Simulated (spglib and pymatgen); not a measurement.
# Ge2Mo in Pnma

```cif
data_Ge8Mo4
_chemical_formula_sum 'Ge8 Mo4'
_space_group_name_H-M_alt 'Pnma'
_space_group_IT_number 62
_space_group_name_Hall '-P 2ac 2n'
_cell_length_a 6.35036
_cell_length_b 3.46229
_cell_length_c 8.58006
_cell_angle_alpha 90.000
_cell_angle_beta 90.000
_cell_angle_gamma 90.000
loop_
_space_group_symop_operation_xyz
  'x, y, z'
  '-x, -y, -z'
  '-x+1/2, -y, z+1/2'
  'x+1/2, y, -z+1/2'
  'x+1/2, -y+1/2, -z+1/2'
  '-x+1/2, y+1/2, z+1/2'
  '-x, y+1/2, -z'
  'x, -y+1/2, z'
loop_
_atom_site_label
_atom_site_type_symbol
_atom_site_symmetry_multiplicity
_atom_site_Wyckoff_symbol
_atom_site_fract_x
_atom_site_fract_y
_atom_site_fract_z
_atom_site_occupancy
Ge1 Ge 4 c 0.43658 0.25000 0.13143 1
Ge2 Ge 4 c 0.13528 0.75000 0.04036 1
Mo1 Mo 4 c 0.24989 0.75000 0.32907 1
```

**Question.** Do the factor-group analysis of the Γ-point phonons.

**Answer.** Point group mmm, 12 atoms in the primitive cell, 36 modes. Γ = 6Ag + 3B1g + 6B2g + 3B3g + 3Au + 6B1u + 3B2u + 6B3u. Acoustic: B1u + B2u + B3u. IR active: 5B1u + 2B2u + 5B3u. Raman active: 6Ag + 3B1g + 6B2g + 3B3g. Silent: 3Au. (Labels as in phonopy's character tables, standard setting.)

**Question.** State what symmetry allows for the dielectric, piezoelectric and elastic tensors.

**Answer.** 
```
Item                                                                                    Value
------------------------  -------------------------------------------------------------------
Point group                                                                               mmm
Centre of inversion                                                                       yes
Chiral (Sohncke) group                                                                     no
Spontaneous polarisation                                                            forbidden
Dielectric tensor                                       3 independent; non-zero ε11, ε22, ε33
Piezoelectric tensor                                                                 all zero
Elastic tensor            9 independent; non-zero C11, C12, C13, C22, C23, C33, C44, C55, C66
```

(Cartesian frame: a along x, b in the xy plane; Voigt indices.)

Coordinates from mp-13688 of the Materials Project (computed, not measured). Analysis: spglib and pymatgen, 0.01 Å.
